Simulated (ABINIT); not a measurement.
## ABINIT run on BaC2 (P1, 3 atoms in the cell): self-consistent single point

Computed with LDA (PW92), PAW (JTH v2.0 LDA PAW) (plane waves; ABINIT).

Input:

```
# BaC2, JTH v2.0 LDA PAW
pp_dirpath "./"
pseudos "Ba.LDA_PW-JTH.xml, C.LDA_PW-JTH.xml"
acell 9.0471424568 9.0471424568 9.0471424568
rprim
        -0.4602612737    0.4602612737    0.7591568480
         0.4602612737   -0.4602612737    0.7591568480
         0.4602612737    0.4602612737   -0.7591568480
natom 3
ntypat 2
znucl 56 6
typat 1 2 2
xred
         0.9947100000    0.0060380000    0.9893520000
         0.5753280000    0.5710610000    0.9813240000
         0.4299630000    0.4229010000    0.0293240000
ecut 21 Ha
pawecutdg 42 Ha
pawovlp -1
pawxcdev 0
occopt 1
nband 12
kptopt 1
ngkpt 6 6 7
nshiftk 1
shiftk 0 0 0
nstep 60
tolvrs 1.0e-10
diemac 6
prtwf 0
prtden 0
```

Log, with long lists cut:

```
 Symmetries : space group P1 (#  1); Bravais aP (primitive triclinic)

 -outvars: echo values of preprocessed input variables --------
            acell      9.0471424568E+00  9.0471424568E+00  9.0471424568E+00 Bohr
           diemac      6.00000000E+00
             ecut      2.10000000E+01 Hartree
              ixc       -1012
         kptrlatt        6    0    0      0    6    0      0    0    7
          kptrlen      5.36521797E+01
            natom           3
            nband          12
            ngfft          40      40      40
          ngfftdg          54      54      54
             nkpt         128
            nstep          60
             nsym           1
           ntypat           2
        pawecutdg      4.20000000E+01 Hartree
          pawovlp     -1.0000000000E+00
         pawxcdev           0
            rprim     -4.6026127370E-01  4.6026127370E-01  7.5915684800E-01
                       4.6026127370E-01 -4.6026127370E-01  7.5915684800E-01
                       4.6026127370E-01  4.6026127370E-01 -7.5915684800E-01
          spgroup           1
           tolvrs      1.00000000E-10
            typat      1  2  2
           useylm           1
             xred      9.9471000000E-01  6.0380000000E-03  9.8935200000E-01
                       5.7532800000E-01  5.7106100000E-01  9.8132400000E-01
                       4.2996300000E-01  4.2290100000E-01  2.9324000000E-02
            znucl       56.00000    6.00000

== DATASET  1 ==================================================================

 Real(R)+Recip(G) space primitive vectors, cartesian coordinates (Bohr,Bohr^-1):
 R(1)= -4.1640493  4.1640493  6.8682002  G(1)=  0.0000000  0.1200754  0.0727993
 R(2)=  4.1640493 -4.1640493  6.8682002  G(2)=  0.1200754  0.0000000  0.0727993
 R(3)=  4.1640493  4.1640493 -6.8682002  G(3)=  0.1200754  0.1200754  0.0000000
 Unit cell volume ucvol=  4.7635931E+02 bohr^3
 Angles (23,13,12)=  1.25192063E+02  1.25192063E+02  8.12201525E+01 degrees

 Coarse grid specifications (used for wave-functions):

 getcut: wavevector=  0.0000  0.0000  0.0000  ngfft=  40  40  40
         ecut(hartree)=     21.000   => boxcut(ratio)=   2.14484

 Fine grid specifications (used for densities):

 getcut: wavevector=  0.0000  0.0000  0.0000  ngfft=  54  54  54
         ecut(hartree)=     42.000   => boxcut(ratio)=   2.04679

   1.27921684E+03                                ecore*ucvol(ha*bohr**3)

_setup2: Arith. and geom. avg. npw (full set) are    2189.433    2189.420

--- !BeginCycle
solver: {iscf: 17, nstep: 60, nline: 4, wfoptalg: 10, }
tolerances: {tolvrs: 1.00E-10, }
...

     iter   Etot(hartree)      deltaE(h)  residm     nres2
 ETOT  1  -37.581570332475    -3.758E+01 3.485E-02 3.211E+01
 ETOT  2  -37.481403794133     1.002E-01 1.970E-02 2.828E+00
 ETOT  3  -37.478240478658     3.163E-03 2.240E-03 2.947E-01
 ETOT  4  -37.478064172908     1.763E-04 1.017E-03 1.233E-02
 ETOT  5  -37.478089969200    -2.580E-05 5.020E-04 2.052E-03
 ETOT  6  -37.478098198343    -8.229E-06 4.694E-04 2.177E-04
   [... 2 lines left out ...]
 ETOT  9  -37.478098538952    -7.285E-09 3.688E-05 2.673E-07
 ETOT 10  -37.478098539920    -9.682E-10 4.741E-05 3.010E-08
 ETOT 11  -37.478098540025    -1.045E-10 2.155E-05 1.225E-09
 ETOT 12  -37.478098540024     3.695E-13 2.727E-05 1.532E-10
 ETOT 13  -37.478098540024     1.421E-14 1.204E-05 1.387E-11

 At SCF step   13       nres2   =  1.39E-11 < tolvrs=  1.00E-10 =>converged.

 Cartesian components of stress tensor (hartree/bohr^3)
  sigma(1 1)=  1.08470489E-04  sigma(3 2)=  2.31904320E-05
  sigma(2 2)=  1.09334194E-04  sigma(3 1)=  2.16095333E-05
  sigma(3 3)=  6.38004068E-05  sigma(2 1)= -4.10399174E-06

 ----iterations are completed or convergence reached----

 reduced coordinates (array xred) for    3 atoms
       0.994710000000      0.006038000000      0.989352000000
       0.575328000000      0.571061000000      0.981324000000
       0.429963000000      0.422901000000      0.029324000000
 cartesian forces (eV/Angstrom) at end:
    1     -0.00101920824837     0.09975586925322    -0.12532695666163
    2      0.00648135934381    -0.04582255580529     0.64326538380747
    3     -0.00546215109545    -0.05393331344793    -0.51793842714584
 frms,max,avg= 2.8142298E-01 6.4326538E-01   1.891E-04 -3.714E-04  3.314E-04 e/A
 length scales=  9.047142456800  9.047142456800  9.047142456800 bohr
              =  4.787541591005  4.787541591005  4.787541591005 angstroms
 Fermi (or HOMO) energy (hartree) =   0.01536   Average Vxc (hartree)=  -0.33483
 Eigenvalues (hartree) for nkpt= 128  k points:
 kpt#   1, nband= 12, wtk=  0.00397, kpt=  0.0000  0.0000  0.0000 (reduced coord)
  -0.94491   -0.42886   -0.39486   -0.39450   -0.39140   -0.07223   -0.05006   -0.02070
  -0.02061    0.13015    0.13083    0.14991
 prteigrs : prtvol=0 or 1, do not print more k-points.

--- !EnergyTerms
comment             : Components of total free energy in Hartree
kinetic             :  1.53579066897438E+01
hartree             :  6.54592756150407E+00
xc                  : -1.36333744344614E+01
Ewald energy        : -2.97768577153737E+01
psp_core            :  2.68540323679541E+00
local_psp           : -2.08243828747358E+01
spherical_terms     :  2.16727847050362E+00
total_energy        : -3.74780990660240E+01
total_energy_eV     : -1.01983094002869E+03
...

-Cartesian components of stress tensor (GPa)         [Pressure= -2.7617E+00 GPa]
- sigma(1 1)=  3.19131142E+00  sigma(3 2)=  6.82285951E-01
- sigma(2 2)=  3.21672252E+00  sigma(3 1)=  6.35774312E-01
- sigma(3 3)=  1.87707246E+00  sigma(2 1)= -1.20743585E-01

 Calculation completed.
```

The run converged in 13 iterations.

The starting cell comes from a database of computed structures (which also holds hypothetical and non-ambient phases and stackings), without a prior relaxation at this level. Its atoms were displaced at random from the sites of space group no. 139.

Cost on one core of a shared machine: roughly 4 min.
